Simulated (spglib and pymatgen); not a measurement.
# LaP2 in Cc

Space group Cc (No. 9); a = 12.588 Å, b = 14.019 Å, c = 8.873 Å, α = γ = 90.00°, β = 134.66°

```
atom  site  symmetry       x       y       z
----  ----  --------  ------  ------  ------
La      4a         1  0.3707  0.0380  0.4429
La      4a         1  0.2508  0.6921  0.0007
La      4a         1  0.4745  0.4572  0.3545
La      4a         1  0.0467  0.7280  0.1954
P       4a         1  0.3355  0.6148  0.4041
P       4a         1  0.1843  0.5350  0.3981
P       4a         1  0.1649  0.3708  0.0896
P       4a         1  0.3323  0.2554  0.2496
P       4a         1  0.4340  0.1328  0.7986
P       4a         1  0.1918  0.1277  0.5984
P       4a         1  0.0752  0.1208  0.2622
P       4a         1  0.2657  0.1310  0.0477
```

Problem. How many optical modes are there at Γ, of which symmetry, and which show in IR and Raman spectra?

Solution. Point group m, 24 atoms in the primitive cell, 72 modes. Γ = 36A' + 36A''. Acoustic: 2A' + A''. IR active: 34A' + 35A''. Raman active: 34A' + 35A''. Silent: none. (Labels as in phonopy's character tables, standard setting.)

Coordinates from mp-2804 of the Materials Project (computed, not measured). (spglib and pymatgen; tolerance 0.01 Å.)
